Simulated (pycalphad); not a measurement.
All values are pycalphad results on the COST 507 light-alloy database (1999) (1 atm), not direct measurements. These are 1990s assessments: newer ones move some temperatures and phases. Kinetics are ignored, which matters at the lower temperatures.

**Ti-20.72Nb (at.%): equilibrium cooling sequence**

| T (°C) | phases above | phases below |
|---|---|---|
| 1792.1 | liquid | bcc + liquid |
| 1741.3 | bcc + liquid | bcc |
| 673.0 | bcc | bcc + hcp |

Changes were sought between steps of 50 K, so a narrower field can be missed.
